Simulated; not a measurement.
Spin states of Zn(Et)(OH), started from a rough parent molecule geometry. Each multiplicity (1, 3) was relaxed separately from this start (or a copy with other small noise):

```xyz
10

Zn     1.0099     0.7024     0.8490
C      0.3378    -0.6186    -0.4681
C     -1.0055    -0.2910    -1.0533
H      0.2615    -1.5799     0.1190
H      1.0897    -0.8274    -1.2324
H     -0.9016     0.6204    -1.6730
H     -1.8016    -0.1616    -0.3252
H     -1.3665    -1.0848    -1.7351
O      0.9174     1.3326     2.4996
H      1.4588     1.9080     3.0196
```

Charge 0. Energies are electronic, without zero-point terms. Runs at multiplicity 5 are not shown (unconverged, doubtful or too high), so this orders the listed states alone. The multiplicity alone is fixed; the spatial state is the one that the search reached.

Results with PBE0/def2-TZVP (unrestricted):

```csv
state,ΔE (kcal/mol),<S²>,point group,bonding,Hessian
singlet,0.0,0.00,C1,"same bonds, linear",minimum
triplet,63.8,2.01,C1,complex of C2H5 + HOZn (closest contact H···O 2.4 Å),very flat minimum (lowest mode 20 cm⁻¹; its symmetry is not resolved)
```

- singlet: distances Zn1–C2 1.935 Å, Zn1–O9 1.782 Å; angles at Zn1 176°.
- triplet: distances Zn1–O9 1.839 Å.

triplet: Which piece holds the spin is not read from the run.
triplet: Distances between the pieces and their soft modes are only loosely converged.
